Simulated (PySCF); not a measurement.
PySCF job for FSi, SMILES [Si]F (connectivity only; charge and spin as stated), charge +1, multiplicity 1, TDA-LC-ωPBE/def2-TZVPD. Coordinates come from a B3LYP-D3(BJ)/def2-TZVPD optimisation.

```python
import numpy as np
from pyscf import gto, scf, dft, tdscf

mol = gto.M(
    atom='''
    Si    0.00000000    0.00000000   -0.60358679
    F     0.00000000    0.00000000    0.93891279
    ''',
    basis='def2-TZVPD',
    charge=1,
    spin=0,
    symmetry=True,
    symmetry_subgroup='C2v',
    max_memory=1600,
    verbose=4,
)
mf = dft.RKS(mol, xc='lc_wpbe').density_fit(auxbasis='def2-universal-jkfit')
mf.grids.level = 3
mf.conv_tol = 1e-9
mf.max_cycle = 100
mf.kernel()
mf.grids = dft.Grids(mol).set(level=1).build(with_non0tab=True)  # coarser grid for the response kernel
td = tdscf.TDA(mf)
td.singlet = True
td.nstates = 10
td.conv_tol = 1e-4
td.positive_eig_threshold = 1e-6
td.kernel(x0=td.get_init_guess(mf, 15))
td.analyze()
tt = tdscf.TDA(mf)
tt.singlet = False
tt.nstates = 4
tt.conv_tol = 1e-4
tt.positive_eig_threshold = 1e-6
tt.kernel(x0=tt.get_init_guess(mf, 9))
tt.analyze(verbose=3)
```

It prints:

```
PySCF version 2.14.0

[INPUT] verbose = 4
[INPUT] num. atoms = 2
[INPUT] num. electrons = 22
[INPUT] charge = 1
[INPUT] spin (= nelec alpha-beta = 2S) = 0
[INPUT] symmetry True subgroup C2v
[INPUT] Mole.unit = angstrom
[INPUT] Symbol           X                Y                Z      unit          X                Y                Z       unit  Magmom
[INPUT]  1 Si     0.000000000000   0.000000000000  -0.603586790000 AA    0.000000000000   0.000000000000  -1.140613725505 Bohr   0.0
[INPUT]  2 F      0.000000000000   0.000000000000   0.938912790000 AA    0.000000000000   0.000000000000   1.774288027951 Bohr   0.0

nuclear repulsion = 43.2261567137153
point group symmetry = Coov, use subgroup C2v
symmetry origin: [0.00000000e+00 0.00000000e+00 4.10810029e-09]
symmetry axis x: [1. 0. 0.]
symmetry axis y: [0. 1. 0.]
symmetry axis z: [0. 0. 1.]
num. orbitals of irrep A1 = 37
num. orbitals of irrep A2 = 8
num. orbitals of irrep B1 = 19
num. orbitals of irrep B2 = 19
number of shells = 29
number of NR pGTOs = 124
number of NR cGTOs = 83
basis = def2-TZVPD
ecp = {}


[settings echo left out]
init E= -389.157801229976
HOMO (A1) = -0.401769008521875  LUMO (B2) = -0.0715526449352044  gap/eV = 8.98564
cycle= 1 E= -388.856537660466  delta_E= 0.301  |g|= 0.583  |ddm|= 1.08
HOMO (A1) = -0.745942066219264  LUMO (B2) = -0.317567041226445  gap/eV = 11.65668
cycle= 2 E= -388.849212210479  delta_E= 0.00733  |g|= 0.765  |ddm|= 0.896
HOMO (A1) = -0.778456651571545  LUMO (B2) = -0.299695243747117  gap/eV = 13.02776
cycle= 3 E= -388.929080447459  delta_E= -0.0799  |g|= 0.0559  |ddm|= 0.319
HOMO (A1) = -0.761236438271091  LUMO (B1) = -0.280805714529741  gap/eV = 13.07319
cycle= 4 E= -388.929528010721  delta_E= -0.000448  |g|= 0.0122  |ddm|= 0.066
HOMO (A1) = -0.758172505318264  LUMO (B1) = -0.276807009689433  gap/eV = 13.09862
cycle= 5 E= -388.929567219894  delta_E= -3.92e-05  |g|= 0.00311  |ddm|= 0.023
HOMO (A1) = -0.758011857383217  LUMO (B2) = -0.276697866269103  gap/eV = 13.09722
cycle= 6 E= -388.929569701666  delta_E= -2.48e-06  |g|= 0.000674  |ddm|= 0.00495
HOMO (A1) = -0.758035511271878  LUMO (B1) = -0.276729459749772  gap/eV = 13.09700
cycle= 7 E= -388.929569851152  delta_E= -1.49e-07  |g|= 0.00017  |ddm|= 0.000891
HOMO (A1) = -0.758047182678311  LUMO (B2) = -0.276741973801693  gap/eV = 13.09698
cycle= 8 E= -388.929569865436  delta_E= -1.43e-08  |g|= 2.42e-05  |ddm|= 0.000309
HOMO (A1) = -0.758047074469161  LUMO (B2) = -0.27674339171346  gap/eV = 13.09694
cycle= 9 E= -388.929569865918  delta_E= -4.82e-10  |g|= 3.92e-06  |ddm|= 6.55e-05
HOMO (A1) = -0.758046884948961  LUMO (B1) = -0.276743497348654  gap/eV = 13.09693
Extra cycle  E= -388.929569865926  delta_E= -7.73e-12  |g|= 3.12e-06  |ddm|= 5.98e-06
converged SCF energy = -388.929569865926
tot grids = 11712
Overwritten attributes  positive_eig_threshold  of <class 'pyscf.tdscf.rks.TDA'>


******** <class 'pyscf.tdscf.rks.TDA'> for <class 'pyscf.df.df_jk.DFSymAdaptedRKS'> ********
nstates = 10 singlet
deg_eia_thresh = 1.000e-03
wfnsym = None
conv_tol = 0.0001
eigh lindep = 1e-12
eigh level_shift = 0
eigh max_cycle = 100


Excitation energies (eV)
[ 7.50016563  7.50016563  9.21934287  9.35562896  9.35565499 10.28109615
 12.03172896 12.3019872  12.3019872  13.05146282]

** Singlet excitation energies and oscillator strengths **
Excited State   1:   B2      7.50017 eV    165.31 nm  f=0.2939
       8 -> 13        0.10617
      11 -> 13       -0.69264
Excited State   2:   B1      7.50017 eV    165.31 nm  f=0.2939
       8 -> 12        0.10617
      11 -> 12       -0.69264
Excited State   3:   A2      9.21934 eV    134.48 nm  f=0.0000
       9 -> 13        0.49477
      10 -> 12       -0.49477
Excited State   4:   A2      9.35563 eV    132.52 nm  f=0.0000
       9 -> 13        0.49543
      10 -> 12        0.49543
Excited State   5:   A1      9.35565 eV    132.52 nm  f=0.0000
       9 -> 12        0.49543
      10 -> 13       -0.49543
Excited State   6:   A1     10.28110 eV    120.59 nm  f=0.1295
       9 -> 12       -0.29784
      10 -> 13       -0.29784
      11 -> 14       -0.55624
Excited State   7:   A1     12.03173 eV    103.05 nm  f=0.8914
       9 -> 12        0.37330
      10 -> 13        0.37330
      11 -> 14       -0.41808
Excited State   8:   B1     12.30199 eV    100.78 nm  f=0.1387
       8 -> 12       -0.63693
       9 -> 14        0.27132
Excited State   9:   B2     12.30199 eV    100.78 nm  f=0.1387
       8 -> 13        0.63693
      10 -> 14       -0.27132
Excited State  10:   B1     13.05146 eV     95.00 nm  f=0.2493
       8 -> 12        0.26381
       9 -> 14        0.63726

** Transition electric dipole moments (AU) **
state          X           Y           Z        Dip. S.      Osc.
  1         0.0000     -1.2648     -0.0000      1.5996      0.2939
  2        -1.2648      0.0000      0.0000      1.5996      0.2939
  3        -0.0000      0.0000     -0.0000      0.0000      0.0000
  4         0.0000     -0.0000      0.0000      0.0000      0.0000
  5         0.0000     -0.0000      0.0000      0.0000      0.0000
  6        -0.0000      0.0000     -0.7170      0.5142      0.1295
  7        -0.0000     -0.0000     -1.7390      3.0240      0.8914
  8        -0.6783     -0.0000     -0.0000      0.4601      0.1387
  9         0.0000      0.6783     -0.0000      0.4601      0.1387
 10         0.8830     -0.0000      0.0000      0.7797      0.2493

** Transition velocity dipole moments (imaginary part, AU) **
state          X           Y           Z        Dip. S.      Osc.
  1         0.0000     -0.1537     -0.0000      0.0236      0.0571
  2        -0.1537      0.0000      0.0000      0.0236      0.0571
  3        -0.0000      0.0000      0.0000      0.0000      0.0000
  4         0.0000     -0.0000     -0.0000      0.0000      0.0000
  5        -0.0000     -0.0000      0.0000      0.0000      0.0000
  6         0.0000      0.0000     -0.2989      0.0893      0.1576
  7        -0.0000     -0.0000     -0.5363      0.2876      0.4336
  8        -0.1482     -0.0000     -0.0000      0.0220      0.0324
  9         0.0000      0.1482     -0.0000      0.0220      0.0324
 10         0.3035     -0.0000      0.0000      0.0921      0.1281

** Transition magnetic dipole moments (imaginary part, AU) **
state          X           Y           Z
  1         1.2472     -0.0000     -0.0000
  2         0.0000     -1.2472     -0.0000
  3        -0.0000     -0.0000      0.0000
  4        -0.0000     -0.0000     -0.0000
  5        -0.0000     -0.0000      0.0000
  6         0.0000      0.0000     -0.0000
  7        -0.0000      0.0000     -0.0000
  8        -0.0000     -0.0201      0.0000
  9        -0.0201     -0.0000      0.0000
 10        -0.0000     -0.0923      0.0000


******** <class 'pyscf.tdscf.rks.TDA'> for <class 'pyscf.df.df_jk.DFSymAdaptedRKS'> ********
nstates = 4 triplet
deg_eia_thresh = 1.000e-03
wfnsym = None
conv_tol = 0.0001
eigh lindep = 1e-12
eigh level_shift = 0
eigh max_cycle = 100


Excitation energies (eV)
[4.29092987 4.29092987 7.9918736  8.65547091]

** Triplet excitation energies and oscillator strengths **
Excited State   1:   B1      4.29093 eV    288.94 nm  f=0.0000
Excited State   2:   B2      4.29093 eV    288.94 nm  f=0.0000
Excited State   3:   A1      7.99187 eV    155.14 nm  f=0.0000
Excited State   4:   A1      8.65547 eV    143.24 nm  f=0.0000
```

The run converged.

Cost: around 20 core-seconds (rough).
